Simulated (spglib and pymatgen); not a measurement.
# Pr(NiBi)2 in P4/nmm

Space group P4/nmm, origin choice 1 (No. 129); a = b = 4.6520 Å, c = 10.3494 Å, α = β = γ = 90.00°

| atom | site | symmetry | x | y | z |
|---|---|---|---|---|---|
| Pr | 2c | 4mm | 0.0000 | 0.5000 | 0.2307 |
| Ni | 2a | -4m2 | 0.0000 | 0.0000 | 0.0000 |
| Ni | 2c | 4mm | 0.5000 | 0.0000 | 0.3739 |
| Bi | 2b | -4m2 | 0.5000 | 0.5000 | 0.5000 |
| Bi | 2c | 4mm | 0.5000 | 0.0000 | 0.1250 |

The cell is strained by +2 % along [100]; perpendicular directions and fractional coordinates are kept.

Problem. Give the symmetry of the changed crystal and its independent sites.

Solution. Orthorhombic, point group mmm (order 8, from 16), Pearson symbol oP10. Geometry alone; nothing is said of energy. Sites in one of the equivalent settings:

Space group Pmmn, origin choice 1 (No. 59); a = 4.652 Å, b = 4.745 Å, c = 10.349 Å, α = β = γ = 90.00°

| atom | site | symmetry | x | y | z |
|---|---|---|---|---|---|
| Pr | 2b | mm2 | 0.0000 | 0.5000 | 0.2307 |
| Ni | 2a | mm2 | 0.0000 | 0.0000 | 0.0000 |
| Ni | 2b | mm2 | 0.5000 | 0.0000 | 0.3739 |
| Bi | 2a | mm2 | 0.5000 | 0.5000 | 0.5000 |
| Bi | 2b | mm2 | 0.5000 | 0.0000 | 0.1250 |

Coordinates from mp-1080179 of the Materials Project (computed, not measured). Analysis: spglib and pymatgen, 0.01 Å.
